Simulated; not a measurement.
# Ta2NOF MXene monolayer in a perpendicular field, part 2 of 4

What dipole does a perpendicular field induce in the Ta2NOF MXene monolayer? A positive field points along +c.

Plane-wave DFT, LDA, built-in PAW (the session's first sound run).

So far. Step 2 (Relaxing the slab): The lattice constant a goes from 3.155 to 3.108 Å.

### Step 3. Single point, field 0, start network

A sawtooth potential applies the field, turning back in the middle of the vacuum. With the dipole correction the typed value is the field outside the slab. The induced dipole is small, so the SCF threshold is tight.

The cell differs from the one that the last finished run ended in (c 40.551 → 22.648 Å).

File input.yaml:

```yaml
crystal:
  lattice:
    - [3.1079106586, 0.0, 0.0]
    - [-1.5539553293, 2.691529583, 0.0]
    - [0.0, 0.0, 22.6484885698]
  atoms:
    - { symbol: F, position: [0.3333333333, 0.6666666667, 0.3973775103] }
    - { symbol: Ta, position: [0.6666666667, 0.3333333333, 0.4583392964] }
    - { symbol: "N", position: [0.0, 0.0, 0.5042290572] }
    - { symbol: Ta, position: [0.3333333333, 0.6666666667, 0.5570067134] }
    - { symbol: O, position: [0.6666666667, 0.3333333333, 0.6026224897] }
kpoints:
  mp_grid: { grid: [18, 18, 1] }
  band_path:
    path: [[0, 0, 0], [0.5, 0, 0], [0.33333333, 0.33333333, 0], [0, 0, 0]]
    npoints: 16
hamiltonian:
  xc: lda
scf:
  occupations: { method: fermi_dirac, width: 0.05 }
  convergence: { dr2_threshold: 1.0e-10 }
efield:
  axis: 3
  dipole_correction: true
  ramp_position: 0.97
  ramp_width: 0.06
  amplitude: 0
output:
  dos: { projected: true, e_range: [-6, 5] }
  bader: true
  write_potential: true
  write_density: true
  volumetric_format: npy
  elf: true
```

On the command line:

```
$ dft run input.yaml --threads 2 --pin off --max-ram 3072MiB --backend cpu --events-out ev --progress --plain --runs-dir out
```

Numbers of over 12 decimals in the logs are rounded to 6 here.

The log of the run:

```text
[...]
Crystal: 5 atoms, lattice volume = 189.455 Å³
Basis set: ecut = 420 eV, 3675 PW (Γ)
Bands: 27, of which v1, the nominal top of the filled ones, is band 22 counted from 1 (21 counted from 0)
Symmetry: 6 space group operations
[...]
k-points: 37 of 324 (time reversal used)
[...]
SCF iter   1: F=—  HF=-21091.924895 eV  |F-HF|=—  |Δ(HF+E_count)|=         —  Δρ=1.10e-2  dr2=3.34e-1  ethr=1.77e-3  p=-0.072 e·Å  D=-6.88e-2 V/Å  ΔV_dip=1.56 eV  dr2_dipole=2.21e-2  V_vac-E_F(+/−)=5.87/4.31 eV  ⟨swp⟩=9.5  Hψ=6092  notcnv=0
efield: sawtooth ramp at fractional position 0.9700 (set: `efield.ramp_position`, or a place that a band, a saddle search or an elastic batch's reference lends), width 0.0600; the density the first Hamiltonian is built on has a dipole p = -0.072 e·Å; the dipole correction subtracts the counter field D = -6.88e-2 V/Å, which shifts the + side's vacuum level by +1.56 eV against the − side's; the planar-averaged density in the ramp window peaks in size at 1.9e-5 e/Å³
[...]
SCF iter   2: F=—  HF=-21091.951057 eV  |F-HF|=—  |Δ(HF+E_count)|=   2.62e-2  Δρ=1.28e-2  dr2=5.56e-1  ethr=7.59e-4  p=-0.025 e·Å  D=-2.38e-2 V/Å  ΔV_dip=0.54 eV  dr2_dipole=8.17e-2  V_vac-E_F(+/−)=4.71/4.17 eV  ⟨swp⟩=3.5  Hψ=2194  notcnv=0  defer=2
[...]
SCF iter  10: F=-21091.872444 eV  HF=-21091.872444 eV  |F-HF|=6.55e-11  |Δ(HF+E_count)|=  5.02e-10  Δρ=1.46e-7  dr2=2.53e-11  ethr=1.00e-12  p=-0.059 e·Å  D=-5.61e-2 V/Å  ΔV_dip=1.27 eV  dr2_dipole=2.85e-13  V_vac-E_F(+/−)=5.20/3.93 eV  ⟨swp⟩=4.6  Hψ=3986  notcnv=0
SCF 1 converged in 10 iterations: F = -21091.872444 eV  dr2 = 2.53e-11
[...]
NSCF: frozen V_eff on 49 k-points
efield: sawtooth ramp at fractional position 0.9700 (kept from the solve that this one continues, or follows in the run), width 0.0600; the density the first Hamiltonian is built on has a dipole p = -0.059 e·Å; the dipole correction subtracts the counter field D = -5.61e-2 V/Å, which shifts the + side's vacuum level by +1.27 eV against the − side's; the planar-averaged density in the ramp window peaks in size at 2.4e-6 e/Å³
[...]
SCF converged after 10 iterations
Free energy (F): -21091.872444 eV
[...]
Internal energy: -21091.862153 eV  (E = F + TS)
E sigma→0 (E₀):  -21091.867299 eV
Entropy (-TS):   -0.010291 eV (-2.058 meV/atom)
Fermi energy:    1.712744 eV
Dipole field:    D = -0.056063 V/Å  (p = -0.058698 e·Å, saw-weighted, corrected)
Work function:   Φ+ = 5.2037 eV   Φ− = 3.9339 eV
Levels:          The Fermi level and band energies are counted from a zero that moves with the ramp; work functions are not
[...]
--- Band table (eV; the first three rows and the last of 37) ---
  k-point 0: bands = [... 18 lower, -3.4929, -3.4764, 0.0092, 0.0092, 1.0852, 2.6792, 2.8961, 3.2160, ... 1 higher]
  k-point 1: bands = [... 18 lower, -3.5295, -3.2999, -0.0743, 0.0806, 1.1276, 2.6280, 2.9482, 3.2899, ... 1 higher]
  k-point 2: bands = [... 18 lower, -3.6204, -3.1626, -0.2790, 0.2894, 1.1540, 2.6382, 3.0802, 3.4825, ... 1 higher]
  k-point 36: bands = [... 18 lower, -3.7156, -3.5254, 0.6000, 0.8931, 1.3359, 3.5866, 3.8380, 4.6548, ... 1 higher]
--- Bader charges: 5 sites ---
  site symbol  charge [e]  shift [e]
     0      F     -0.7708     0.0011
     1     Ta      1.6975     0.0009
     2      N     -1.8074     0.0020
     3     Ta      2.0818     0.0016
     4      O     -1.2011     0.0016
  estimated error of the sums over rays = 7.0e-4 e
```

Run time: 48 s. Hardware: 2 threads of AMD EPYC 7B13 (Zen 3), shared host; peak memory 0.55 GiB.

This step gave:

- energy at zero smearing: -21091.8673 eV
- work function, upper face: 5.204 eV
- work function, lower face: 3.934 eV
- dipole along the normal: -0.05870 e·Å
- step between the vacuum levels: 1.270 eV

Running mean over a fixed 2.7 Å (it still follows the layers) of the planar mean; the ramp of the sawtooth is left out. The electron's electrostatic potential energy less the Fermi level by z:

| z (Å) | electron's electrostatic potential energy less the Fermi level (eV) |
| --- | --- |
| 3 | 3.93 |
| 4 | 3.93 |
| 5 | 3.93 |
| 6 | 3.93 |
| 7 | 3.78 |
| 8 | 0.681 |
| 9 | -5.70 |
| 10 | -12.6 |
| 11 | -15.1 |
| 12 | -15.3 |
| 13 | -12.0 |
| 14 | -4.54 |
| 15 | 2.90 |
| 16 | 5.14 |
| 17 | 5.20 |
| 18 | 5.20 |
| 19 | 5.20 |

The density of states has structure finer than the step of the table below, so its rows give means over 0.2 eV, whole bins alone (the curve runs from -6 to 1.2 eV). Peaks (eV: height): -5.53: 17.7, -5.17: 14.2, -4.81: 6.01, -2.06: 3.28, 0.92: 7.52.

The density of states by energy, zero at the Fermi level; means over each step:

| energy (eV) | density of states (states/eV a cell) |
| --- | --- |
| -5.8 | 0.223 |
| -5.6 | 6.36 |
| -5.4 | 3.60 |
| -5.2 | 5.76 |
| -5.0 | 2.14 |
| -4.8 | 2.02 |
| -4.6 | 0 |
| -4.4 | 0 |
| -4.2 | 0 |
| -4.0 | 0 |
| -3.8 | 0 |
| -3.6 | 0 |
| -3.4 | 0 |
| -3.2 | 0 |
| -3.0 | 0.0509 |
| -2.8 | 1.99 |
| -2.6 | 1.68 |
| -2.4 | 1.62 |
| -2.2 | 2.00 |
| -2.0 | 1.67 |
| -1.8 | 0.700 |
| -1.6 | 1.10 |
| -1.4 | 1.58 |
| -1.2 | 1.15 |
| -1.0 | 0.896 |
| -0.8 | 1.10 |
| -0.6 | 1.65 |
| -0.4 | 1.38 |
| -0.2 | 1.09 |
| 0.0 | 1.12 |
| 0.2 | 1.02 |
| 0.4 | 0.980 |
| 0.6 | 1.01 |
| 0.8 | 1.28 |
| 1.0 | 2.87 |

Projected DOS per atom over height of the atomic layer and energy from the Fermi level. Layers: F Ta N Ta O from below.

Ten even steps from '0' (0.00 states/eV) to '9' (4.19 states/eV), each cell a mean:
```
02010
01000
01000
01000
01000
01010
01000
01010
01010
01000
02010
01001
00000
00000
00000
00000
00000
00000
00002
00116
00129
00000
```
Columns: height of the atomic layer (Å) from 9 to 13.6 (not evenly spaced); rows upwards: energy from the Fermi level (eV) from -5.96 to 1.15.

Electronic bands along the path, in eV, zero at the Fermi level:

| point | band 19 | band 20 | band 21 | band 22 | band 23 | band 24 | band 25 | band 26 |
| --- | --- | --- | --- | --- | --- | --- | --- | --- |
| Γ | -5.21 | -5.19 | -1.70 | -1.70 | -0.63 | 0.97 | 1.18 | 1.50 |
| halfway | -5.51 | -4.96 | -2.59 | -0.45 | -0.38 | 1.21 | 2.10 | 2.26 |
| M | -5.66 | -5.29 | -2.89 | 1.19 | 1.34 | 1.59 | 2.21 | 3.13 |
| halfway | -5.57 | -5.16 | -2.42 | 0.33 | 0.62 | 1.58 | 2.40 | 2.87 |
| K | -5.43 | -5.24 | -1.11 | -0.82 | -0.38 | 1.87 | 2.13 | 2.94 |
| halfway | -5.57 | -4.91 | -2.04 | -1.68 | 0.79 | 1.79 | 1.81 | 2.03 |
| Γ | -5.21 | -5.19 | -1.70 | -1.70 | -0.63 | 0.97 | 1.18 | 1.50 |

ELF in the ca plane at fractional y = 0.333, with atoms of Ta and O within 0.2 Å of it. It is the smooth field of the valence electrons, not physical close to the nuclei.

Ten even steps from '0' (0.00) to '9' (0.83), each cell a mean:
```
00000000000000000001113674233114898631000000
00000000000000000000037767433238889962000000
00000000000000000000148417632248659973100000
00000000000000000000027877433238999962000000
00000000000000000012212563233113788631000000
00000000000000000135531123552232222100000000
00000000000000000146642124652243100000000000
00000000000000000124421123552222233200000000
```
Columns run along c (16.0 Å, from fractional 0.07 to 0.78 of the cell), rows up along a (3.1 Å). Atoms in or near the plane, at fractional coordinates: Ta at (0.46, 0.67), O at (0.60, 0.67).

Electrostatic potential energy in the ca plane at fractional y = 0.333, with atoms of Ta and O within 0.2 Å of it. With pseudopotentials it is smooth inside the atoms' cores, unlike the true potential.

Values in eV, 5 rows by 16 columns, each cell a mean:
```
  6   6   6   4 -10 -35  -9  -3 -14   2   7   7   7   7   6   6
  6   6   6   4 -18 -44 -16   0 -36  -9   7   7   7   7   6   6
  6   6   6   4 -10 -35 -10  -3 -15   1   7   7   7   7   6   6
  6   6   6   4   0  -6  -4 -14  -5   5   7   7   7   7   6   6
  6   6   6   5   0  -5  -4 -15  -5   5   7   7   7   7   6   6
```
Columns run along c (16.0 Å, from fractional 0.23 to 0.93 of the cell; values clipped at the 3rd and 97th percentile), rows up along a (3.1 Å). Atoms in or near the plane, at fractional coordinates: Ta at (0.46, 0.67), O at (0.60, 0.67).

Valence density in the ca plane at fractional y = 0.333, with atoms of Ta and O within 0.2 Å of it. It is the smooth field of the valence electrons, not physical close to the nuclei.

Ten steps, logarithmic in the rise over the least value, from '0' (0.0 e/Å³) to '9' (6.5 e/Å³), each cell a mean:
```
00000000000000011235776443345654200000000000
00000000000000001258998533347896310000000000
00000000000000001258888633358997410000000000
00000000000000001247888533346886310000000000
00000000000000012235665443444553200000000000
00000000000000023333344444554321000000000000
00000000000000023433334555554321000000000000
00000000000000013333444444454332100000000000
```
Columns run along c (16.0 Å, from fractional 0.13 to 0.83 of the cell), rows up along a (3.1 Å). Atoms in or near the plane, at fractional coordinates: Ta at (0.46, 0.67), O at (0.60, 0.67).

The work function of the upper face is 5.20 eV.

### Step 4. Atoms held, field 0.1 V/Å

Edit input.yaml of step 3 so:

```diff
@@ -24,8 +24,6 @@
   dipole_correction: true
-  ramp_position: 0.97
-  ramp_width: 0.06
-  amplitude: 0
+  ramp_position: 0.9279
+  ramp_width: 0.1485
+  amplitude: 0.1
 output:
-  dos: { projected: true, e_range: [-6, 5] }
-  bader: true
   write_potential: true
@@ -33,2 +31 @@
   volumetric_format: npy
-  elf: true
```

The log of the run:

```text
[...]
Crystal: 5 atoms, lattice volume = 189.455 Å³
Basis set: ecut = 420 eV, 3675 PW (Γ)
Bands: 27, of which v1, the nominal top of the filled ones, is band 22 counted from 1 (21 counted from 0)
Symmetry: 6 space group operations
[...]
k-points: 37 of 324 (time reversal used)
[...]
k-point 0: bands = [... 18 lower, -3.4825, -3.4596, 0.0146, 0.0146, 1.0852, 2.6744, 2.8813, 3.2208, ... 1 higher]
  k-point 1: bands = [... 18 lower, -3.5187, -3.2852, -0.0693, 0.0858, 1.1296, 2.6165, 2.9401, 3.2947, ... 1 higher]
  k-point 2: bands = [... 18 lower, -3.6087, -3.1473, -0.2741, 0.2942, 1.1585, 2.6240, 3.0720, 3.4875, ... 1 higher]
  k-point 36: bands = [... 18 lower, -3.6971, -3.5037, 0.6030, 0.8953, 1.3415, 3.5941, 3.8423, 4.6577, ... 1 higher]
[key lines of the parts left out:]
SCF converged after 12 iterations
Free energy (F): -21091.867813 eV
Fermi energy:    1.715820 eV
Dipole field:    D = -0.032404 V/Å  (p = -0.033927 e·Å, saw-weighted, corrected)
```

The job ended after 16 s (2 threads; peak memory 0.54 GiB).

The dipole is -0.0339 e·Å, 0.0248 e·Å from its value without field.

### Step 5. Single point, field -0.1 V/Å

Edit input.yaml of step 4 so:

```diff
@@ -26,3 +26,3 @@
   ramp_width: 0.1485
-  amplitude: 0.1
+  amplitude: -0.1
 output:
```

The log of the run:

```text
[...]
Crystal: 5 atoms, lattice volume = 189.455 Å³
Basis set: ecut = 420 eV, 3675 PW (Γ)
Bands: 27, of which v1, the nominal top of the filled ones, is band 22 counted from 1 (21 counted from 0)
Symmetry: 6 space group operations
[...]
k-points: 37 of 324 (time reversal used)
[...]
k-point 0: bands = [... 18 lower, -3.5093, -3.4992, -0.0022, -0.0022, 1.0790, 2.6760, 2.9046, 3.2053, ... 1 higher]
  k-point 1: bands = [... 18 lower, -3.5463, -3.3205, -0.0853, 0.0694, 1.1194, 2.6316, 2.9500, 3.2791, ... 1 higher]
  k-point 2: bands = [... 18 lower, -3.6380, -3.1838, -0.2900, 0.2786, 1.1434, 2.6448, 3.0821, 3.4715, ... 1 higher]
  k-point 36: bands = [... 18 lower, -3.7401, -3.5531, 0.5909, 0.8849, 1.3243, 3.5731, 3.8276, 4.6458, ... 1 higher]
[key lines of the parts left out:]
SCF converged after 12 iterations
Free energy (F): -21091.879552 eV
Fermi energy:    1.703626 eV
Dipole field:    D = -0.079707 V/Å  (p = -0.083453 e·Å, saw-weighted, corrected)
```

It took 16 s on 2 threads; peak memory 0.54 GiB; 31 s of CPU time.

The dipole is -0.0835 e·Å, -0.0248 e·Å from its value without field.

### Step 6. Single point, field 0.5 V/Å

Edit input.yaml of step 5 so:

```diff
@@ -24,5 +24,5 @@
   dipole_correction: true
-  ramp_position: 0.9279
-  ramp_width: 0.1485
-  amplitude: -0.1
+  ramp_position: 0.8558
+  ramp_width: 0.2927
+  amplitude: 0.5
 output:
```

The log of the run:

```text
[...]
Crystal: 5 atoms, lattice volume = 189.455 Å³
Basis set: ecut = 420 eV, 3675 PW (Γ)
Bands: 27, of which v1, the nominal top of the filled ones, is band 22 counted from 1 (21 counted from 0)
Symmetry: 6 space group operations
[...]
k-points: 37 of 324 (time reversal used)
[...]
k-point 0: bands = [... 18 lower, -3.4355, -3.3870, 0.0404, 0.0404, 1.0865, 2.6212, 2.8303, 3.2442, ... 1 higher]
  k-point 1: bands = [... 18 lower, -3.4704, -3.2208, -0.0450, 0.1110, 1.1401, 2.5469, 2.9070, 3.3185, ... 1 higher]
  k-point 2: bands = [... 18 lower, -3.5571, -3.0810, -0.2502, 0.3180, 1.1807, 2.5488, 3.0381, 3.5120, ... 1 higher]
  k-point 36: bands = [... 18 lower, -3.6189, -3.4131, 0.6197, 0.9085, 1.3682, 3.6285, 3.8645, 4.6736, ... 1 higher]
[key lines of the parts left out:]
SCF converged after 13 iterations
Free energy (F): -21091.874095 eV
Fermi energy:    1.732390 eV
Dipole field:    D = 0.062507 V/Å  (p = 0.065444 e·Å, saw-weighted, corrected)
```

It took 16 s on 2 threads; peak memory 0.54 GiB.

The dipole is 0.0654 e·Å, 0.124 e·Å from its value without field.

### Step 7. Atoms held, field -0.3 V/Å

Edit input.yaml of step 6 so:

```diff
@@ -24,6 +24,8 @@
   dipole_correction: true
-  ramp_position: 0.8558
-  ramp_width: 0.2927
-  amplitude: 0.5
+  ramp_position: 0.9247
+  ramp_width: 0.1548
+  amplitude: -0.3
 output:
+  dos: { projected: true, e_range: [-6, 5] }
+  bader: true
   write_potential: true
@@ -31 +33,2 @@
   volumetric_format: npy
+  elf: true
```

The log of the run:

```text
[...]
Crystal: 5 atoms, lattice volume = 189.455 Å³
Basis set: ecut = 420 eV, 3675 PW (Γ)
Bands: 27, of which v1, the nominal top of the filled ones, is band 22 counted from 1 (21 counted from 0)
Symmetry: 6 space group operations
[...]
k-points: 37 of 324 (time reversal used)
[...]
k-point 36: bands = [... 18 lower, -3.7854, -3.6049, 0.5764, 0.8722, 1.3047, 3.5496, 3.8106, 4.6314, ... 1 higher]
--- Bader charges: 5 sites ---
  site symbol  charge [e]  shift [e]
     0      F     -0.7644     0.0011
     1     Ta      1.7070     0.0009
     2      N     -1.8081     0.0020
     3     Ta      2.0750     0.0017
     4      O     -1.2094     0.0016
  estimated error of the sums over rays = 6.8e-4 e
[key lines of the parts left out:]
SCF converged after 12 iterations
Free energy (F): -21091.901192 eV
Fermi energy:    1.688981 eV
Dipole field:    D = -0.126980 V/Å  (p = -0.132947 e·Å, saw-weighted, corrected)
```

It took 48 s on 2 threads; peak memory 0.54 GiB.

The dipole is -0.133 e·Å, -0.0742 e·Å from its value without field.

### Step 8. Response, atoms held

This step: plane-wave DFT, LDA, built-in PAW; response to a field along the normal, atoms held.

The dipoles give the slope, and the difference of two potentials shows where the field is screened.

This step gave:

* equivalent conductor thickness p/(ε₀AE): 5.357 Å
* distance between the outer atoms: 4.648 Å

Table of dipole of the cell by applied field:

| applied field (V/Å) | dipole of the cell (e·Å) |
| --- | --- |
| -0.300 | -0.133 |
| -0.100 | -0.0835 |
| 0.000 | -0.0587 |
| 0.100 | -0.0339 |
| 0.500 | 0.0654 |

Local field over the applied field, running mean. From the potentials at -0.1 and 0.1 V/Å; running mean over 2.5 Å. The local field over applied field by z:

| z (Å) | local field over applied field |
| --- | --- |
| 4.5 | 1.000 |
| 5.0 | 1.000 |
| 5.5 | 0.999 |
| 6.0 | 0.995 |
| 6.5 | 0.984 |
| 7.0 | 0.947 |
| 7.5 | 0.863 |
| 8.0 | 0.739 |
| 8.5 | 0.588 |
| 9.0 | 0.428 |
| 9.5 | 0.273 |
| 10.0 | 0.155 |
| 10.5 | 0.0748 |
| 11.0 | 0.0327 |
| 11.5 | 0.0145 |
| 12.0 | 0.0228 |
| 12.5 | 0.0653 |
| 13.0 | 0.147 |
| 13.5 | 0.277 |
| 14.0 | 0.441 |
| 14.5 | 0.617 |
| 15.0 | 0.776 |
| 15.5 | 0.898 |
| 16.0 | 0.965 |
| 16.5 | 0.989 |
| 17.0 | 0.997 |
| 17.5 | 0.999 |
| 18.0 | 1.000 |
| 18.5 | 1.000 |

The induced electron density oscillates, so the rows of the table below give means over windows of 0.92 Å about each position, cut where the curve ends. Its maxima inside the range that stand out by 2 % of the span (Å: e/Å³ per V/Å): 8.35: 0.00321, 9.20: 0.00216, 10.19: 0.00127, 12.32: -2.4e-4, 12.88: -1.4e-4, 13.73: -0.00163. Its minima: 8.92: 0.00160, 9.63: 7.1e-4, 11.89: -6.1e-4, 12.60: -5.2e-4, 13.45: -0.00218, 14.30: -0.00359.

Electrons, planar mean, per unit field. Induced electron density against z; means over each step:

z (Å), induced electron density (e/Å³ per V/Å) and a bar from the least value:
```
     4.57    0.00000 ###############
     5.49    0.00001 ###############
     6.41    0.00006 ###############
     7.33    0.00057 ##################
     8.25    0.00252 ##############################
     9.17    0.00161 #########################
    10.09    0.00104 #####################
    11.01    0.00038 #################
    11.93   -0.00044 ############
    12.85   -0.00050 ############
    13.77   -0.00226 #
    14.69   -0.00249 
    15.61   -0.00045 ############
    16.53   -0.00005 ###############
    17.45    0.00000 ###############
    18.37    0.00000 ###############
```

By hand: between -0.1 and 0.1 V/Å the dipole changes by 0.04953 e·Å, a slope of 0.2476 e·Å²/V. A perfect conductor of thickness t has p = ε₀AEt, so t = 180.95 × 0.2476 / 8.365 = 5.36 Å (e/ε₀ = 180.95 V·Å, A in Å²).

The induced dipole is that of a conductor 5.36 Å thick.

[end of part 2 of 4]

[Logs are printed without paths, hosts, clocks, repeated set-up lines and the standing remarks that a program may print on its own settings, such as how far it seeks lower states.]

[Hosts, paths, dates, database ids (printed as entryN), source tags and the programs' standing remarks are cut or masked in the printed files.]

[Maps of the electrostatic potential energy from the program leave out the sawtooth potential of an applied field or a dipole correction, so their vacuum need not be flat; planar profiles and work functions include it.]
